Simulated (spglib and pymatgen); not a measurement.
Tb2SnAu2: one structure

A powder of Tb2SnAu2 is tetragonal.

Simulated powder pattern, Co Kα, λ = 1.79026 Å (kinematic, ideal powder, no thermal factors, no anomalous dispersion; the 18 strongest lines at most, above 1 %, up to 2θ = 90°):

| 2θ (°) | I/Imax (%) |
|---|---|
| 18.40 | 13 |
| 27.60 | 4.9 |
| 37.30 | 5.2 |
| 38.38 | 17 |
| 40.68 | 100 |
| 41.90 | 39 |
| 48.12 | 9.6 |
| 50.91 | 5.6 |
| 53.78 | 7.3 |
| 56.37 | 9.5 |
| 56.99 | 12 |
| 57.33 | 6.0 |
| 63.16 | 7.6 |
| 73.20 | 16 |
| 77.21 | 9.4 |
| 77.74 | 5.1 |
| 81.68 | 14 |
| 86.10 | 5.1 |

**Question.** Assign Miller indices and find the cell.

**Answer.** Centring P, a = b = 7.9166 Å, c = 3.7526 Å, α = β = γ = 90.00°. Lines: 18.40° (110), 27.60° (001), 37.30° (220), 38.38° (201), 40.68° (211), 41.90° (310), 48.12° (320), 50.91° (311), 53.78° (400), 56.37° (321), 56.99° (002), 57.33° (330), 63.16° (411), 73.20° (312), 77.21° (511), 77.74° (322), 81.68° (521), 86.10° (441). The structure behind the pattern has space group P4/mbm (No. 127); the lines alone need not fix it.

Structure: Materials Project mp-1079634, relaxed with DFT. Worked out with spglib and pymatgen to 0.01 Å.
